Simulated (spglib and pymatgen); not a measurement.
An unreduced description of a crystal follows.

```
CELL_PARAMETERS angstrom
      0.00000     0.00000    -5.93167
     -6.61165    -6.61165     5.93167
      0.00000     6.61165     0.00000
ATOMIC_POSITIONS crystal
  Ba 0.65435 0.09965 0.36015
  Ba 0.15435 0.59965 0.36015
  O  0.03569 0.74017 0.14119
  O  0.77301 0.95913 0.86015
  O  0.05405 0.24017 0.86015
  O  0.65435 0.59965 0.36015
  O  0.55405 0.74017 0.14119
  O  0.25465 0.95913 0.86015
  O  0.75465 0.45913 0.57911
  O  0.15435 0.09965 0.36015
  O  0.53569 0.24017 0.86015
  O  0.27301 0.45913 0.57911
  Pd 0.65435 0.09965 0.86015
  Pd 0.15435 0.59965 0.86015
  Tb 0.32839 0.27369 0.20823
  Tb 0.82839 0.77369 0.86015
  Tb 0.98031 0.92561 0.51207
  Tb 0.48031 0.42561 0.86015
```

Q: Determine the space group and list the independent atoms.

A: Tetragonal, point group 4/mmm, Pearson symbol tP18; the primitive cell holds 18 atoms. Sites, in one of the equivalent choices of origin:

Space group P4/mbm (No. 127); a = b = 6.612 Å, c = 5.932 Å, α = β = γ = 90.00°

```csv
atom,site,symmetry,x,y,z
Ba,2a,4/m..,0.0000,0.0000,0.0000
Tb,4h,m.2m,0.1740,0.3260,0.5000
Pd,2d,m.mm,0.0000,0.5000,0.0000
O,2b,4/m..,0.5000,0.5000,0.5000
O,8k,..m,0.3595,0.1405,0.2592
```

Structure: Materials Project mp-9760, relaxed with DFT. Analysis: spglib and pymatgen, 0.01 Å.
